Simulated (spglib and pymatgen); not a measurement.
Space group P4/mbm (No. 127); a = b = 7.6765 Å, c = 3.8525 Å, α = β = γ = 90.00°

```csv
atom,site,symmetry,x,y,z
Nd,4g,m.2m,0.3241,0.1759,0.0000
Cd,2b,4/m..,0.5000,0.5000,0.5000
Cu,4h,m.2m,0.1176,0.3824,0.5000
```

Problem. Expand the sites to the full conventional cell.

Solution. 10 atoms, in fractional coordinates:

```csv
atom,x,y,z
Nd,0.1759,0.6759,0.0000
Nd,0.3241,0.1759,0.0000
Nd,0.6759,0.8241,0.0000
Nd,0.8241,0.3241,0.0000
Cd,0.0000,0.0000,0.5000
Cd,0.5000,0.5000,0.5000
Cu,0.1176,0.3824,0.5000
Cu,0.3824,0.8824,0.5000
Cu,0.6176,0.1176,0.5000
Cu,0.8824,0.6176,0.5000
```

The structure is the DFT-relaxed one (GGA, GGA+U or r2SCAN) of Materials Project entry mp-1080722. (spglib and pymatgen; tolerance 0.01 Å.)
